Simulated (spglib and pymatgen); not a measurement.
Space group C2/m (No. 12); a = 5.003 Å, b = 8.690 Å, c = 4.969 Å, α = γ = 90.00°, β = 109.45°

| atom | site | symmetry | x | y | z |
|---|---|---|---|---|---|
| Li | 4g | 2 | 0.0000 | 0.1700 | 0.0000 |
| Li | 4h | 2 | 0.5000 | 0.1822 | 0.5000 |
| Li | 2c | 2/m | 0.5000 | 0.5000 | 0.5000 |
| Os | 2b | 2/m | 0.0000 | 0.5000 | 0.0000 |
| O | 8j | 1 | 0.2344 | 0.3442 | 0.2378 |
| O | 4i | m | 0.2709 | 0.0000 | 0.2283 |

Q: List all atoms of the conventional cell.

A: 24 atoms, in fractional coordinates:

```json
[
 {"atom": "Li", "x": "0.0000", "y": "0.1700", "z": "0.0000"},
 {"atom": "Li", "x": "0.0000", "y": "0.8300", "z": "0.0000"},
 {"atom": "Li", "x": "0.5000", "y": "0.3300", "z": "0.0000"},
 {"atom": "Li", "x": "0.5000", "y": "0.6700", "z": "0.0000"},
 {"atom": "Li", "x": "0.0000", "y": "0.3178", "z": "0.5000"},
 {"atom": "Li", "x": "0.0000", "y": "0.6822", "z": "0.5000"},
 {"atom": "Li", "x": "0.5000", "y": "0.1822", "z": "0.5000"},
 {"atom": "Li", "x": "0.5000", "y": "0.8178", "z": "0.5000"},
 {"atom": "Li", "x": "0.0000", "y": "0.0000", "z": "0.5000"},
 {"atom": "Li", "x": "0.5000", "y": "0.5000", "z": "0.5000"},
 {"atom": "Os", "x": "0.0000", "y": "0.5000", "z": "0.0000"},
 {"atom": "Os", "x": "0.5000", "y": "0.0000", "z": "0.0000"},
 {"atom": "O", "x": "0.2344", "y": "0.3442", "z": "0.2378"},
 {"atom": "O", "x": "0.2344", "y": "0.6558", "z": "0.2378"},
 {"atom": "O", "x": "0.2656", "y": "0.1558", "z": "0.7622"},
 {"atom": "O", "x": "0.2656", "y": "0.8442", "z": "0.7622"},
 {"atom": "O", "x": "0.7344", "y": "0.1558", "z": "0.2378"},
 {"atom": "O", "x": "0.7344", "y": "0.8442", "z": "0.2378"},
 {"atom": "O", "x": "0.7656", "y": "0.3442", "z": "0.7622"},
 {"atom": "O", "x": "0.7656", "y": "0.6558", "z": "0.7622"},
 {"atom": "O", "x": "0.2291", "y": "0.5000", "z": "0.7717"},
 {"atom": "O", "x": "0.2709", "y": "0.0000", "z": "0.2283"},
 {"atom": "O", "x": "0.7291", "y": "0.0000", "z": "0.7717"},
 {"atom": "O", "x": "0.7709", "y": "0.5000", "z": "0.2283"}
]
```

Structure: Materials Project mp-1211132, relaxed with DFT. Analysis: spglib and pymatgen, 0.01 Å.
